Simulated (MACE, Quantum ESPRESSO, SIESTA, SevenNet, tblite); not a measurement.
# Bulk modulus two ways: In4GeS4 (Pa-3) (72 atoms), QE, PBE

The cell holds 72 atoms (32 In, 8 Ge and 32 S). Recipe: In4GeS4, space group Pa-3, structure from the Crystallography Open Database, 1 x 1 x 1 conventional cells; positions as listed. Then the atoms were relaxed with SevenNet 0 in the fixed cell.

Calculated with Quantum ESPRESSO 7.5: PBE; plane waves, SSSP efficiency, 45/360 Ry; k-points Γ. The cell is scaled evenly by ±3 % in volume, and SevenNet 0 relaxes the atoms at each volume before the single point.

```
volume (Å³/atom)  energy less the middle row's (meV/atom)  pressure (GPa)
          24.004                                   19.452           3.884
          24.746                                    0.000           2.702
          25.489                                  -13.178           1.474
```

Task: Find the bulk modulus at the middle volume from the pressures and from the energies, and check the printed pressure against the slope of the energy (1 meV/Å³ = 0.16022 GPa).

**Working.**

The step is h = 0.7424 Å³. From pressures: B = −V dP/dV = 24.746 × (3.884 − (1.474)) / (2 × 0.7424) = 40.2 GPa.

From energies: B = V d²E/dV² = 24.746 × (19.452 + (-13.178)) / 0.7424² = 281.7 meV/Å³ = 45.1 GPa.

Slope: P = −dE/dV = −(-13.178 − (19.452)) / (2 × 0.7424) = 22.0 meV/Å³ = 3.52 GPa, against 2.70 GPa printed.

The modulus from energies lies 12 % over that from pressures.

A central difference over ±3 % overstates P by about B(1 + B′)(0.03)²/6, some 0.03 GPa for B′ = 4, which is small against the gap found. The atoms follow SevenNet 0, so this level's forces do work along the path, which enters the energies but not the printed pressures. A stress printed at a finite cutoff holds the number of plane waves fixed and tends to come out low, which is the sign found here.

Limits: three points, a static cell at zero temperature, the cell shape held; the modulus is that at 2.7 GPa, not at zero pressure.

Wall times in the study that this comes from, which may hold more runs than are used here (In4GeS4, 72 atoms), on shared hosts:

| program | run | level | k-mesh | basis | hardware | runs | wall time |
| --- | --- | --- | --- | --- | --- | --- | --- |
| Quantum ESPRESSO's pw.x | SCF | PBE | 1×1×1 | – | 2 MPI ranks of Arm Neoverse V2 | 3 | 9.2 to 9.4 min each |

[Logs are printed without paths, hosts, clocks, repeated set-up lines and the standing remarks that a program may print on its own settings, such as how far it seeks lower states.]

[Hosts, paths, dates, database ids (printed as entryN), source tags and the programs' standing remarks are cut or masked in the printed files.]
